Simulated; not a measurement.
Input:

Input for the program:
```yaml
crystal:
  periodic: [false, false, false]
  atoms:
    - {symbol: Al, position_ang: [0.61554173, -0.06111989, -0.17309377]}
    - {symbol: F, position_ang: [-0.58758638, 1.05964830, -0.74219183]}
    - {symbol: F, position_ang: [-0.30152945, -0.97136402, 0.99221616]}
basis:
  gaussian:
    orbitals: def2-TZVPD
hamiltonian:
  xc: {name: PBE}
total_charge: -1
output: {forces: true}
```

Problem. Which total energy does the run end on?

Solution. -442.07424 Eh (PBE/def2-TZVPD). The basis has 123 functions.
